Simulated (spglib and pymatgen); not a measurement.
Total pair distribution g(r) of the ideal crystal, all pairs weighted alike, broadened by a Gaussian of σ = 0.08 Å:

```
r (Å) | g(r)
      2.5 |  0.00
      2.6 |  0.02
      2.7 | # 0.19
      2.8 | ## 0.32
      2.9 | # 0.15
      3.0 | #### 0.48
      3.1 | ############# 1.71
      3.2 | ######################### 3.26
      3.3 | ############################## 3.90
      3.4 | ######################### 3.27
      3.5 | #################### 2.66
      3.6 | ############## 1.80
      3.7 | ######### 1.13
      3.8 | ### 0.41
      3.9 | ## 0.28
      4.0 | ##### 0.69
      4.1 | ######## 1.08
      4.2 | ######### 1.23
      4.3 | ############ 1.50
      4.4 | ########## 1.35
      4.5 | ###### 0.82
      4.6 | ##### 0.59
      4.7 | #### 0.53
      4.8 | ## 0.23
      4.9 | # 0.09
      5.0 | ## 0.30
      5.1 | #### 0.50
      5.2 | ###### 0.72
      5.3 | ##### 0.67
      5.4 | ### 0.43
      5.5 | ## 0.28
      5.6 | ### 0.42
      5.7 | ########## 1.27
      5.8 | ############### 1.89
      5.9 | ############# 1.71
      6.0 | ######### 1.19
```

Task: To which candidate does the pair distribution belong?
A) LaCeAl4, F-43m (No. 216), a = b = c = 8.0281 Å, α = β = γ = 90.00°
B) LaPrAl4, F-43m (No. 216), a = b = c = 8.0993 Å, α = β = γ = 90.00°
C) La10Al5Br4, I4/mcm (No. 140), a = b = 8.2791 Å, c = 33.3641 Å, α = β = γ = 90.00°
D) LaYAl4, F-43m (No. 216), a = b = c = 8.0226 Å, α = β = γ = 90.00°

Result: C, La10Al5Br4, I4/mcm (No. 140), a = b = 8.2791 Å, c = 33.3641 Å, α = β = γ = 90.00°

Other candidates: LaPrAl4, DFT-relaxed, Materials Project mp-1222762; LaYAl4, DFT-relaxed, Materials Project mp-1222683; LaCeAl4, DFT-relaxed, Materials Project mp-1222920.

Structure: Materials Project mp-569477, relaxed with DFT. Analysis: spglib and pymatgen, 0.01 Å.
